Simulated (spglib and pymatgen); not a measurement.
An unreduced description of a crystal follows.

```cif
data_Er4Ge12Ni20
_chemical_formula_sum 'Er4 Ge12 Ni20'
_space_group_name_H-M_alt 'P 1'
_space_group_IT_number 1
_cell_length_a 7.85791
_cell_length_b 3.84435
_cell_length_c 20.25130
_cell_angle_alpha 90.000
_cell_angle_beta 72.834
_cell_angle_gamma 60.710
loop_
_space_group_symop_operation_xyz
  'x, y, z'
loop_
_atom_site_label
_atom_site_type_symbol
_atom_site_fract_x
_atom_site_fract_y
_atom_site_fract_z
_atom_site_occupancy
Er1 Er 0.14576 0.57847 0.80695 1
Er2 Er 0.90276 0.82147 0.30695 1
Er3 Er 0.43656 0.78767 0.01615 1
Er4 Er 0.19356 0.03067 0.51615 1
Ge1 Ge 0.78926 0.43497 0.42475 1
Ge2 Ge 0.65746 0.06677 0.07635 1
Ge3 Ge 0.02366 0.20057 0.92475 1
Ge4 Ge 0.09946 0.62477 0.08425 1
Ge5 Ge 0.48706 0.73717 0.74675 1
Ge6 Ge 0.68186 0.54237 0.24675 1
Ge7 Ge 0.23986 0.98437 0.23885 1
Ge8 Ge 0.31566 0.40857 0.39835 1
Ge9 Ge 0.39446 0.32977 0.58425 1
Ge10 Ge 0.94486 0.27937 0.73885 1
Ge11 Ge 0.55006 0.17417 0.89835 1
Ge12 Ge 0.85226 0.87197 0.57635 1
Ni1 Ni 0.03616 0.18807 0.16545 1
Ni2 Ni 0.41896 0.30527 0.27325 1
Ni3 Ni 0.64236 0.58187 0.54985 1
Ni4 Ni 0.30316 0.42107 0.15765 1
Ni5 Ni 0.18326 0.54097 0.96045 1
Ni6 Ni 0.38776 0.83647 0.86825 1
Ni7 Ni 0.77836 0.94587 0.17365 1
Ni8 Ni 0.92036 0.30387 0.04985 1
Ni9 Ni 0.80116 0.92307 0.95485 1
Ni10 Ni 0.15606 0.06817 0.36265 1
Ni11 Ni 0.95156 0.77267 0.45485 1
Ni12 Ni 0.56096 0.66327 0.14945 1
Ni13 Ni 0.53816 0.68607 0.36825 1
Ni14 Ni 0.69696 0.02727 0.77325 1
Ni15 Ni 0.29536 0.92887 0.66545 1
Ni16 Ni 0.04396 0.68027 0.65765 1
Ni17 Ni 0.80256 0.42167 0.64945 1
Ni18 Ni 0.78106 0.44317 0.86265 1
Ni19 Ni 0.55826 0.16597 0.46045 1
Ni20 Ni 0.53676 0.18747 0.67365 1
```

**Question.** Find the space group, the conventional cell and the occupied Wyckoff positions.

**Answer.** Orthorhombic, point group mmm, Pearson symbol oP36; the primitive cell holds 36 atoms. Sites, in one of the equivalent choices of origin:

Space group Pnma (No. 62); a = 19.0564 Å, b = 3.8443 Å, c = 6.8533 Å, α = β = γ = 90.00°

```json
[
 {"atom": "Er", "site": "4c", "symmetry": ".m.", "x": "0.1454", "y": "0.2500", "z": "0.8785"},
 {"atom": "Ni", "site": "4c", "symmetry": ".m.", "x": "0.2011", "y": "0.7500", "z": "0.1875"},
 {"atom": "Ni", "site": "4c", "symmetry": ".m.", "x": "0.4961", "y": "0.2500", "z": "0.3704"},
 {"atom": "Ni", "site": "4c", "symmetry": ".m.", "x": "0.0121", "y": "0.2500", "z": "0.6208"},
 {"atom": "Ni", "site": "4c", "symmetry": ".m.", "x": "0.1117", "y": "0.2500", "z": "0.3610"},
 {"atom": "Ni", "site": "4c", "symmetry": ".m.", "x": "0.2933", "y": "0.2500", "z": "0.0752"},
 {"atom": "Ge", "site": "4c", "symmetry": ".m.", "x": "0.4148", "y": "0.2500", "z": "0.0974"},
 {"atom": "Ge", "site": "4c", "symmetry": ".m.", "x": "0.2368", "y": "0.2500", "z": "0.3828"},
 {"atom": "Ge", "site": "4c", "symmetry": ".m.", "x": "0.0773", "y": "0.7500", "z": "0.1475"}
]
```

Coordinates from mp-1201645 of the Materials Project (computed, not measured). Worked out with spglib and pymatgen to 0.01 Å.
